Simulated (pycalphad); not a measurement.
Source of the numbers: pycalphad with the COST 507 light-alloy database (1999); pressure 1 atm. These are 1990s assessments: newer ones move some temperatures and phases.

**Question.** How does the equilibrium phase assembly of Zn-2.04Sn (at.%) change on cooling from 577 °C to 27 °C?

**Answer.** 
| T (°C) | phases above | phases below |
|---|---|---|
| 409.7 | LIQUID | HCP_ZN + LIQUID |
| 198.6 | HCP_ZN + LIQUID | BCT_A5 + HCP_ZN |
Changes were sought between steps of 25 K, so a narrower field can be missed.

HCP_ZN is hcp (Zn); BCT_A5 is bct (Sn).
